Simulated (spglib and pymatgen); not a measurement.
## V4GaS8 structure problem

The cell below is in an arbitrary setting: basis, origin, orientation and order of atoms are not standard.

```cif
data_GaS8V4
_chemical_formula_sum 'Ga1 S8 V4'
_space_group_name_H-M_alt 'P 1'
_space_group_IT_number 1
_cell_length_a 6.86495
_cell_length_b 6.86495
_cell_length_c 11.89044
_cell_angle_alpha 30.000
_cell_angle_beta 73.221
_cell_angle_gamma 60.000
loop_
_space_group_symop_operation_xyz
  'x, y, z'
loop_
_atom_site_label
_atom_site_type_symbol
_atom_site_fract_x
_atom_site_fract_y
_atom_site_fract_z
_atom_site_occupancy
Ga1 Ga 0.64638 0.59103 0.44467 1
S1 S 0.27497 0.44808 0.33044 1
S2 S 0.76061 0.47680 0.81608 1
S3 S 0.27497 0.96244 0.81608 1
S4 S 0.78211 0.45530 0.30894 1
S5 S 0.27497 0.47680 0.81608 1
S6 S 0.78211 0.91238 0.85186 1
S7 S 0.78211 0.99822 0.30894 1
S8 S 0.23919 0.99822 0.30894 1
V1 V 0.46492 0.77249 0.05085 1
V2 V 0.04020 0.77249 0.05085 1
V3 V 0.04020 0.19721 0.05085 1
V4 V 0.04020 0.62193 0.62613 1
```

Problem. Find the space group, the conventional cell and the occupied Wyckoff positions.

Solution. Cubic, point group -43m, Pearson symbol cF52; the primitive cell holds 13 atoms. Sites, in one of the equivalent choices of origin:

Space group F-43m (No. 216); a = b = c = 9.709 Å, α = β = γ = 90.00°

```tsv
atom	site	symmetry	x	y	z
V	16e	.3m	0.3938	0.3938	0.3938
Ga	4a	-43m	0.0000	0.0000	0.0000
S	16e	.3m	0.1357	0.1357	0.1357
S	16e	.3m	0.6286	0.6286	0.6286
```

Structure: Materials Project mp-4474, relaxed with DFT. Analysis: spglib and pymatgen, 0.01 Å.
